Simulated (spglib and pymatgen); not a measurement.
Space group I4/mcm (No. 140); a = 7.7202 Å, b = 7.7202 Å, c = 11.6094 Å, α = 90.00°, β = 90.00°, γ = 90.00°

```tsv
atom	site	symmetry	x	y	z
La	4a	422	0.0000	0.0000	0.2500
Co	16k	m..	0.0676	0.1971	0.0000
Co	16l	..m	0.1273	0.3727	0.1799
Co	4d	m.mm	0.0000	0.5000	0.0000
Si	16l	..m	0.3326	0.1674	0.1236
```

Q: How many optical modes are there at Γ, of which symmetry, and which show in IR and Raman spectra?

A: Point group 4/mmm, 28 atoms in the primitive cell, 84 modes. Γ = 6A1g + 5A2g + 4B1g + 6B2g + 9Eg + 3A1u + 7A2u + 6B1u + 3B2u + 13Eu. Acoustic: A2u + Eu. IR active: 6A2u + 12Eu. Raman active: 6A1g + 4B1g + 6B2g + 9Eg. Silent: 5A2g + 3A1u + 6B1u + 3B2u. (Labels as in phonopy's character tables, standard setting.)

The structure is the DFT-relaxed one (GGA, GGA+U or r2SCAN) of Materials Project entry mp-568056. Worked out with spglib and pymatgen to 0.01 Å.
